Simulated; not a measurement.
# CeSnO3 in P4bm, a phase reached by a soft mode: a soft mode frozen in, part 2 of 3

Wanted: the energy along a soft mode of CeSnO3 in P4bm, a phase reached by a soft mode and the structure at the end.

DFT PBEsol, scalar-relativistic, plane waves, PAW; PAW set soft_1.

So far. Step 4 (The mode frozen in, largest atomic shift 0.6 Å): The run ends at a pressure of -1.81 GPa, with forces up to 0.72 eV/Å.

The structure was built from a prototype and need not be the compound's stable phase.

### 5. Energy along the mode, all amplitudes (two of the runs are shown above)

An imaginary frequency means negative curvature, so the energy should fall and then rise again as anharmonic terms take over.

Numbers from this step:

```yaml
depth_at_the_lowest_point_sampled: 8.934 meV/atom
largest_atomic_shift_at_that_point: 0.6 Å
```

Table of energy from the parent by largest atomic shift:

| largest atomic shift (Å) | energy from the parent (meV/atom) |
| --- | --- |
| 0.000 | 0 |
| 0.040 | -0.076 |
| 0.080 | -0.303 |
| 0.140 | -0.92 |
| 0.220 | -2.23 |
| 0.320 | -4.48 |
| 0.450 | -7.73 |
| 0.600 | -8.93 |

Displacement at unit largest shift by atom:

| atom | x (Å) | y (Å) | z (Å) | size |
| --- | --- | --- | --- | --- |
| Sn1 | -0.22 | -0.14 | 0.00 | 0.26 |
| Sn2 | 0.22 | -0.14 | 0.00 | 0.26 |
| Ce3 | 0.00 | 0.05 | 0.00 | 0.05 |
| Ce4 | 0.00 | 0.05 | 0.00 | 0.05 |
| O5 | 0.10 | 0.18 | -0.28 | 0.35 |
| O6 | 0.10 | 0.18 | 0.28 | 0.35 |
| O7 | -0.10 | 0.18 | -0.28 | 0.35 |
| O8 | -0.10 | 0.18 | 0.28 | 0.35 |
| O9 | 0.98 | 0.21 | 0.00 | 1.00 |
| O10 | -0.98 | 0.21 | 0.00 | 1.00 |

The lowest of the steps tried is the last one, at 0.6 Å, 8.93 meV/atom below the parent; the bottom of the well need not coincide with a step.

### 6. Relaxation from the frozen mode

Starting from the lowest point found, all atoms and the cell are let go, so that strain and other modes of the same symmetry can join in.

input.yaml

```yaml
crystal:
  lattice:
    - [6.0471053442, 0.0, 0.0]
    - [0.0, 6.0471053442, 0.0]
    - [0.0, 0.0, 4.4418875153]
  atoms:
    - { symbol: Sn, position: [0.4778227588, -0.0133903294, 0.9385525545] }
    - { symbol: Sn, position: [0.0221772412, 0.4866096706, 0.9385525545] }
    - { symbol: Ce, position: [-1.64269e-05, 0.0048107139, 0.5152696319] }
    - { symbol: Ce, position: [0.5000164269, 0.5048107139, 0.5152696319] }
    - { symbol: O, position: [0.3331228499, 0.8413472937, 0.5644423441] }
    - { symbol: O, position: [0.6868105379, 0.1950349817, 0.6400157763] }
    - { symbol: O, position: [0.1668771501, 0.3413472937, 0.5644423441] }
    - { symbol: O, position: [0.8131894621, 0.6950349817, 0.6400157763] }
    - { symbol: O, position: [0.0970076467, 0.0208405519, 0.0331553406] }
    - { symbol: O, position: [0.4029923533, 0.5208405519, 0.0331553406] }
kpoints:
  mp_grid: { grid: [6, 6, 6] }
hamiltonian:
  xc: pbesol
  pseudopotentials: { kind: paw, paw: { folder: soft_1 }, xc_functional: pbe }
scf:
  occupations: { method: fixed }
output:
  forces: true
  stress: true
  eigenvalues: true
relax:
  adjacent_minimum: "off"
  f_tol: 0.002
  max_steps: 120
  cell: { stress_tol: 0.03 }
```

On the command line:

```sh
$ dft run input.yaml --threads 8 --pin off --max-ram 16384MiB --backend cpu --events-out ev --progress --plain --runs-dir out
```

Numbers of over 12 decimals in the logs are rounded to 6 here.

Log:

```text
[...]
Crystal: 10 atoms, lattice volume = 162.429 Å³
Basis set: ecut = 420 eV, 3195 PW (Γ), exchange–correlation on 90×90×60 points (8 copies of the dense FFT grid, shifted against one another)
Bands: 54, of which v1, the nominal top of the filled ones, is band 44 counted from 1 (43 counted from 0)
Symmetry: 2 space group operations
[...]
k-points: 80 of 216 (time reversal used)
[...]
SCF iter   1: F=—  HF=-28246.943932 eV  |F-HF|=—  |Δ(HF+E_count)|=         —  Δρ=1.64e-1  dr2=7.13e1  ethr=3.10e-3  ⟨swp⟩=3.0  Hψ=15044  notcnv=0  defer=154
[...]
SCF iter  15: F=-28243.246537 eV  HF=-28243.246537 eV  |F-HF|=7.28e-10  |Δ(HF+E_count)|=   3.12e-9  Δρ=1.23e-6  dr2=3.43e-9  ethr=1.14e-10  ⟨swp⟩=15.1  Hψ=20994  notcnv=0
SCF 1 converged in 15 iterations: F = -28243.246537 eV  dr2 = 3.43e-9
[...]
relax step   1: F+E_penalty+E_count = -28243.24653655 eV  Δ(F+E_penalty+E_count) = +0.000e0 eV  max|allowed force component| = 6.942e-1 eV/Å  Δτ_max = 0.0000 Å  P = -1.810 GPa  Ω = 162.429 Å³  (15 SCF iters, dr2 threshold 1.00e-7 eV, accepted)
Crystal: 10 atoms, lattice volume = 154.466 Å³
Basis set: ecut = 420 eV, 3013 PW (Γ), exchange–correlation on 90×90×60 points (8 copies of the dense FFT grid, shifted against one another)
[...]
iter 1 solved again at ethr=3.39e-4 eV; its pass at ethr=3.10e-3 eV (dr2=2.99e-1 eV) is discarded
[...]
SCF iter  10: F=-28243.327477 eV  HF=-28243.327477 eV  |F-HF|=3.40e-8  |Δ(HF+E_count)|=  1.82e-11  Δρ=1.06e-5  dr2=1.63e-7  ethr=1.14e-9  ⟨swp⟩=18.1  Hψ=34295  notcnv=0
SCF 2 converged in 10 iterations: F = -28243.327477 eV  dr2 = 1.63e-7
[...]
relax step   2: F+E_penalty+E_count = -28243.32747701 eV  Δ(F+E_penalty+E_count) = -8.094e-2 eV  max|allowed force component| = 4.620e-1 eV/Å  Δτ_max = 0.1429 Å  P = +1.680 GPa  Ω = 154.466 Å³  energy of the carried Pulay correction = +1.416e-2 eV  (10 SCF iters, dr2 threshold 1.00e-6 eV, accepted)
Crystal: 10 atoms, lattice volume = 157.851 Å³
Basis set: ecut = 420 eV, 3079 PW (Γ), exchange–correlation on 90×90×60 points (8 copies of the dense FFT grid, shifted against one another)
[...]
SCF iter   9: F=-28243.433061 eV  HF=-28243.433062 eV  |F-HF|=2.61e-7  |Δ(HF+E_count)|=   2.63e-7  Δρ=1.65e-5  dr2=4.19e-7  ethr=1.14e-9  ⟨swp⟩=15.5  Hψ=35045  notcnv=0
SCF 3 converged in 9 iterations: F = -28243.433061 eV  dr2 = 4.19e-7
relax step   3: F+E_penalty+E_count = -28243.43306138 eV  Δ(F+E_penalty+E_count) = -1.056e-1 eV  max|allowed force component| = 2.752e-1 eV/Å  Δτ_max = 0.0709 Å  P = +0.245 GPa  Ω = 157.851 Å³  energy of the carried Pulay correction = +8.051e-3 eV  (9 SCF iters, dr2 threshold 1.00e-6 eV, accepted)
[... from here on, the SCF cycles and remarks between the steps are left out ...]
relax step   4: F+E_penalty+E_count = -28243.48579519 eV  Δ(F+E_penalty+E_count) = -5.273e-2 eV  max|allowed force component| = 3.507e-1 eV/Å  Δτ_max = 0.1066 Å  P = -0.591 GPa  Ω = 158.554 Å³  energy of the carried Pulay correction = +6.799e-3 eV  (9 SCF iters, dr2 threshold 1.00e-6 eV, accepted)
relax step   5: F+E_penalty+E_count = -28243.50396603 eV  Δ(F+E_penalty+E_count) = -1.817e-2 eV  max|allowed force component| = 6.501e-1 eV/Å  Δτ_max = 0.0908 Å  P = +1.014 GPa  Ω = 155.711 Å³  energy of the carried Pulay correction = +1.189e-2 eV  (9 SCF iters, dr2 threshold 1.00e-6 eV, accepted)
relax step   6: F+E_penalty+E_count = -28243.53732565 eV  Δ(F+E_penalty+E_count) = -3.336e-2 eV  max|allowed force component| = 1.683e-1 eV/Å  Δτ_max = 0.0397 Å  P = +0.713 GPa  Ω = 157.069 Å³  energy of the carried Pulay correction = +9.451e-3 eV  (8 SCF iters, dr2 threshold 1.00e-6 eV, accepted)
relax step   7: F+E_penalty+E_count = -28243.53837173 eV  Δ(F+E_penalty+E_count) = -1.046e-3 eV  max|allowed force component| = 1.514e-1 eV/Å  Δτ_max = 0.0614 Å  P = +0.354 GPa  Ω = 158.483 Å³  energy of the carried Pulay correction = +6.927e-3 eV  (8 SCF iters, dr2 threshold 1.00e-6 eV, accepted)
relax step   8: F+E_penalty+E_count = -28243.54401416 eV  Δ(F+E_penalty+E_count) = -5.642e-3 eV  max|allowed force component| = 8.700e-2 eV/Å  Δτ_max = 0.0317 Å  P = -0.572 GPa  Ω = 158.834 Å³  energy of the carried Pulay correction = +6.304e-3 eV  (7 SCF iters, dr2 threshold 1.00e-6 eV, accepted)
relax step   9: F+E_penalty+E_count = -28243.55215221 eV  Δ(F+E_penalty+E_count) = -8.138e-3 eV  max|allowed force component| = 6.657e-2 eV/Å  Δτ_max = 0.0456 Å  P = +0.028 GPa  Ω = 158.458 Å³  energy of the carried Pulay correction = +6.972e-3 eV  (7 SCF iters, dr2 threshold 1.00e-6 eV, accepted)
relax step  10: F+E_penalty+E_count = -28243.55379876 eV  Δ(F+E_penalty+E_count) = -1.647e-3 eV  max|allowed force component| = 1.934e-2 eV/Å  Δτ_max = 0.0117 Å  P = -0.101 GPa  Ω = 158.513 Å³  energy of the carried Pulay correction = +6.872e-3 eV  (8 SCF iters, dr2 threshold 2.77e-7 eV, accepted)
relax step  11: F+E_penalty+E_count = -28243.55411493 eV  Δ(F+E_penalty+E_count) = -3.162e-4 eV  max|allowed force component| = 6.797e-3 eV/Å  Δτ_max = 0.0036 Å  P = +0.034 GPa  Ω = 158.418 Å³  energy of the carried Pulay correction = +7.041e-3 eV  (7 SCF iters, dr2 threshold 3.49e-8 eV, accepted)
relax step  12: F+E_penalty+E_count = -28243.55409646 eV  Δ(F+E_penalty+E_count) = +1.847e-5 eV  max|allowed force component| = 1.514e-3 eV/Å  Δτ_max = 0.0009 Å  P = -0.002 GPa  Ω = 158.440 Å³  energy of the carried Pulay correction = +7.002e-3 eV  (7 SCF iters, dr2 threshold 6.26e-9 eV, accepted)
relax step  13: F+E_penalty+E_count = -28243.55151018 eV  Δ(F+E_penalty+E_count) = +2.586e-3 eV  max|allowed force component| = 1.728e-3 eV/Å  Δτ_max = 0.0000 Å  P = -0.043 GPa  Ω = 158.440 Å³  stress off target by 1.56e-1 GPa  SCF on the basis re-selected at this cell (its energy is not comparable with the rows above)  (8 SCF iters)
relax step  14: F+E_penalty+E_count = -28243.55217721 eV  Δ(F+E_penalty+E_count) = -6.670e-4 eV  max|allowed force component| = 2.004e-2 eV/Å  Δτ_max = 0.0087 Å  P = -0.012 GPa  Ω = 158.185 Å³  energy of the carried Pulay correction = +4.521e-4 eV  (7 SCF iters, dr2 threshold 6.05e-8 eV, accepted)
relax step  15: F+E_penalty+E_count = -28243.55259195 eV  Δ(F+E_penalty+E_count) = -4.147e-4 eV  max|allowed force component| = 1.186e-2 eV/Å  Δτ_max = 0.0046 Å  P = +0.036 GPa  Ω = 158.009 Å³  energy of the carried Pulay correction = +7.632e-4 eV  (8 SCF iters, dr2 threshold 2.51e-8 eV, accepted)
relax step  16: F+E_penalty+E_count = -28243.55272989 eV  Δ(F+E_penalty+E_count) = -1.379e-4 eV  max|allowed force component| = 5.157e-3 eV/Å  Δτ_max = 0.0050 Å  P = -0.007 GPa  Ω = 157.963 Å³  energy of the carried Pulay correction = +8.518e-4 eV  (8 SCF iters, dr2 threshold 1.08e-8 eV, accepted)
relax step  17: F+E_penalty+E_count = -28243.55284957 eV  Δ(F+E_penalty+E_count) = -1.197e-4 eV  max|allowed force component| = 2.495e-3 eV/Å  Δτ_max = 0.0018 Å  P = +0.009 GPa  Ω = 157.906 Å³  energy of the carried Pulay correction = +9.507e-4 eV  (7 SCF iters, dr2 threshold 3.76e-9 eV, accepted)
relax step  18: F+E_penalty+E_count = -28243.55282374 eV  Δ(F+E_penalty+E_count) = +2.583e-5 eV  max|allowed force component| = 1.343e-3 eV/Å  Δτ_max = 0.0006 Å  P = +0.001 GPa  Ω = 157.922 Å³  energy of the carried Pulay correction = +9.226e-4 eV  (7 SCF iters, dr2 threshold 3.89e-10 eV, accepted)
[...]
SCF iter   6: F=-28243.551922 eV  HF=-28243.551922 eV  |F-HF|=1.46e-11  |Δ(HF+E_count)|=  6.18e-11  Δρ=1.98e-7  dr2=3.09e-11  ethr=1.00e-12  ⟨swp⟩=13.5  Hψ=21903  notcnv=0
SCF 19 converged in 6 iterations: F = -28243.551922 eV  dr2 = 3.09e-11
relax step  19: F+E_penalty+E_count = -28243.55192250 eV  Δ(F+E_penalty+E_count) = +9.012e-4 eV  max|allowed force component| = 1.348e-3 eV/Å  Δτ_max = 0.0000 Å  P = -0.007 GPa  Ω = 157.922 Å³  stress off target by 1.98e-2 GPa  SCF on the basis re-selected at this cell (its energy is not comparable with the rows above)  (6 SCF iters)
[...]
SCF converged after 6 iterations
Free energy (F): -28243.551922 eV
[...]
Internal energy: -28243.551922 eV  (E = F + TS)
E sigma→0 (E₀):  -28243.551922 eV
Fermi energy:    9.526300 eV
[...]
--- Forces (eV/Å), atoms counted from 1 ---
  atom   1  Sn    -0.00134753    -0.00054594    -0.00070524
  atom   2  Sn     0.00134753    -0.00054594    -0.00070524
  atom   3  Ce     0.00049257     0.00016524    -0.00018559
  atom   4  Ce    -0.00049257     0.00016524    -0.00018559
  atom   5  O      0.00042344     0.00002842     0.00046539
  atom   6  O     -0.00031308    -0.00040510     0.00049934
  atom   7  O     -0.00042344     0.00002842     0.00046539
  atom   8  O      0.00031308    -0.00040510     0.00049934
  atom   9  O      0.00065556     0.00075744    -0.00007406
  atom  10  O     -0.00065556     0.00075744    -0.00007406
  max |Σ_I F_I| component: 3.12e-7 eV/Å
--- Stress (GPa, compression-positive) ---
       -0.019779      -0.000000       0.000000
       -0.000000       0.001657       0.003945
        0.000000       0.003945      -0.002058
  P = ⅓ Tr σ = -0.0067 GPa (-0.067 kbar)
--- Band table (eV; the first three rows and the last of 80) ---
  k-point 0: bands = [... 40 lower, 7.8321, 8.3546, 8.4074, 9.1810, 10.5089, 10.5389, 10.5862, 10.6158, ... 6 higher]
  k-point 1: bands = [... 40 lower, 7.8344, 8.1650, 8.4220, 9.0972, 10.5272, 10.5344, 10.5962, 10.6203, ... 6 higher]
  k-point 2: bands = [... 40 lower, 7.8052, 7.9844, 8.8526, 8.9917, 10.5313, 10.5547, 10.6018, 10.6218, ... 6 higher]
  k-point 79: bands = [... 40 lower, 8.0502, 8.0502, 9.2403, 9.2403, 10.5341, 10.5341, 10.5961, 10.5961, ... 6 higher]
--- Relaxed structure (17 steps of the walk, 17 accepted, 2 SCFs on fresh bases) ---
  F+E_penalty+E_count = -28243.55192250 eV   max|allowed force component| = 1.348e-3 eV/Å   (the final SCF, on the basis selected at the relaxed cell)
  cell:  # Å, volume = 157.9218 Å³
    - [5.740754, 3.7604147239227704e-18, -2.7025245238089297e-17]
    - [3.7604147239227704e-18, 6.129467, 0.033871]
    - [-1.9851332594383746e-17, 0.024880, 4.488113]
  atoms:
    - { symbol: Sn, position: [0.469545, -0.057030, 0.971927] }
    - { symbol: Sn, position: [0.030455, 0.442970, 0.971927] }
    - { symbol: Ce, position: [-0.00920822, 0.00556947, 0.511036] }
    - { symbol: Ce, position: [0.509208, 0.505569, 0.511036] }
    - { symbol: O, position: [0.331515, 0.841651, 0.554533] }
    - { symbol: O, position: [0.687342, 0.203390, 0.632121] }
    - { symbol: O, position: [0.168485, 0.341651, 0.554533] }
    - { symbol: O, position: [0.812658, 0.703390, 0.632121] }
    - { symbol: O, position: [0.108307, 0.055064, 0.021819] }
    - { symbol: O, position: [0.391693, 0.555064, 0.021819] }
```

Run time: 2.6 min. Hardware: 8 threads of Intel Xeon 6975P-C (Granite Rapids), shared host; peak memory 1.1 GiB; 19 min of CPU time.

Relaxation path:

| step | energy less that of the first step (eV) | largest force component (eV/Å) | pressure (GPa) | volume (Å³) |
| --- | --- | --- | --- | --- |
| 1 | 0.0000 | 0.6942 | -1.81 | 162.43 |
| 2 | -0.0809 | 0.4620 | 1.68 | 154.47 |
| 3 | -0.1865 | 0.2752 | 0.24 | 157.85 |
| 4 | -0.2393 | 0.3507 | -0.59 | 158.55 |
| 5 | -0.2574 | 0.6501 | 1.01 | 155.71 |
| 6 | -0.2908 | 0.1683 | 0.71 | 157.07 |
| 7 | -0.2918 | 0.1514 | 0.35 | 158.48 |
| 8 | -0.2975 | 0.0870 | -0.57 | 158.83 |
| 9 | -0.3056 | 0.0666 | 0.03 | 158.46 |
| 10 | -0.3073 | 0.0193 | -0.10 | 158.51 |
| 11 | -0.3076 | 0.0068 | 0.03 | 158.42 |
| 12 | -0.3076 | 0.0015 | 0.00 | 158.44 |
| 13* | -0.3050 | 0.0017 | -0.04 | 158.44 |
| 14 | -0.3056 | 0.0200 | -0.01 | 158.18 |
| 15 | -0.3061 | 0.0119 | 0.04 | 158.01 |
| 16 | -0.3062 | 0.0052 | -0.01 | 157.96 |
| 17 | -0.3063 | 0.0025 | 0.01 | 157.91 |
| 18 | -0.3063 | 0.0013 | 0.00 | 157.92 |
| 19* | -0.3054 | 0.0013 | -0.01 | 157.92 |

Relaxation steps marked * repeat the geometry before them on a plane-wave basis chosen anew for their cell, so energy and pressure can jump there.

Forces are held to the 2 operations that the run works with; a distortion that breaks them can't arise in this run.

| cell as run | before | after | change |
| --- | --- | --- | --- |
| a (Å) | 6.047 | 5.741 | -5.1 % |
| b (Å) | 6.047 | 6.130 | +1.4 % |
| c (Å) | 4.442 | 4.488 | +1.0 % |
| α (°) | 90.00 | 89.37 | -0.7 % |
| volume (Å³/atom) | 16.24 | 15.79 | -2.8 % |

The atoms that moved most (Å, as changes of fractional coordinates times the final cell):

| atom | dx | dy | dz | length |
| --- | --- | --- | --- | --- |
| Sn1 | -0.048 | -0.267 | 0.148 | 0.309 |
| Sn2 | 0.048 | -0.267 | 0.148 | 0.309 |
| O10 | -0.065 | 0.209 | -0.050 | 0.225 |
| O9 | 0.065 | 0.209 | -0.050 | 0.225 |
| O8 | -0.003 | 0.051 | -0.035 | 0.062 |
| O6 | 0.003 | 0.051 | -0.035 | 0.062 |
| Ce4 | 0.053 | 0.005 | -0.019 | 0.056 |
| Ce3 | -0.053 | 0.005 | -0.019 | 0.056 |

This step gave:

```yaml
pressure: -0.006727 GPa
gap_on_the_k_mesh: 0.9674 eV
volume_per_atom: 15.79 Å³
```

The distorted start has space group Pc; the relaxation ends in Pc.

### 7. The new phase in its own primitive cell

The relaxed structure is symmetrised, reduced to its primitive cell and relaxed tightly, as its phonons need.

input.yaml

```yaml
crystal:
  lattice:
    - [4.4881814975, 0.0, 0.0]
    - [0.0, 5.7407536654, 0.0]
    - [-0.0678482855, 0.0, 6.1291849316]
  atoms:
    - { symbol: Sn, position: [0.0280730749, 0.2804550109, 0.942969585] }
    - { symbol: Sn, position: [0.0280730749, 0.7195449891, 0.442969585] }
    - { symbol: Ce, position: [0.4889641628, 0.7592082209, 0.0055694747] }
    - { symbol: Ce, position: [0.4889641628, 0.2407917791, 0.5055694747] }
    - { symbol: O, position: [0.4454673285, 0.4184852998, 0.8416510541] }
    - { symbol: O, position: [0.3678786571, 0.0626575536, 0.2033895429] }
    - { symbol: O, position: [0.4454673285, 0.5815147002, 0.3416510541] }
    - { symbol: O, position: [0.3678786571, 0.9373424464, 0.7033895429] }
    - { symbol: O, position: [0.9781811293, 0.6416928345, 0.0550635551] }
    - { symbol: O, position: [0.9781811293, 0.3583071655, 0.5550635551] }
kpoints:
  mp_grid: { grid: [6, 6, 6] }
hamiltonian:
  xc: pbesol
  pseudopotentials: { kind: paw, paw: { folder: soft_1 }, xc_functional: pbe }
scf:
  occupations: { method: fixed }
output:
  forces: true
  stress: true
  eigenvalues: true
relax:
  adjacent_minimum: "off"
  f_tol: 0.001
  max_steps: 60
  cell: { stress_tol: 0.01 }
```

Log:

```text
[...]
Crystal: 10 atoms, lattice volume = 157.922 Å³
Basis set: ecut = 420 eV, 3085 PW (Γ), exchange–correlation on 60×80×90 points (8 copies of the dense FFT grid, shifted against one another)
Bands: 54, of which v1, the nominal top of the filled ones, is band 44 counted from 1 (43 counted from 0)
Symmetry: 2 space group operations
[...]
k-points: 80 of 216 (time reversal used)
[...]
- { symbol: Ce, position: [0.488979, 0.759214, 0.00560909] }
    - { symbol: Ce, position: [0.488979, 0.240786, 0.505609] }
    - { symbol: O, position: [0.445459, 0.418450, 0.841674] }
    - { symbol: O, position: [0.367834, 0.062750, 0.203367] }
    - { symbol: O, position: [0.445459, 0.581550, 0.341674] }
    - { symbol: O, position: [0.367834, 0.937250, 0.703367] }
    - { symbol: O, position: [0.978192, 0.641616, 0.055081] }
    - { symbol: O, position: [0.978192, 0.358384, 0.555081] }
[key lines of the parts left out:]
SCF converged after 7 iterations
Free energy (F): -28243.551934 eV
Fermi energy:    9.529062 eV
P = ⅓ Tr σ = 0.0006 GPa (0.006 kbar)
```

It took 36 s on 8 threads; peak memory 1.1 GiB.

Little changed from the start: no atom moved by 0.005 Å and no cell edge by 0.1 %.

Numbers from this step:

```
pressure           : 6.13e-4 GPa
gap on the k-mesh  : 0.9660 eV
direct gap on mesh : 0.9857 eV
```

The largest force component left is 0.83 meV/Å and the pressure is 0.001 GPa, within the tolerances set. The cell now holds 15.79 Å³/atom.

[end of part 2 of 3]

[Logs are printed without paths, hosts, clocks, repeated set-up lines and the standing remarks that a program may print on its own settings, such as how far it seeks lower states.]

[Hosts, paths, dates, database ids (printed as entryN), source tags and the programs' standing remarks are cut or masked in the printed files.]
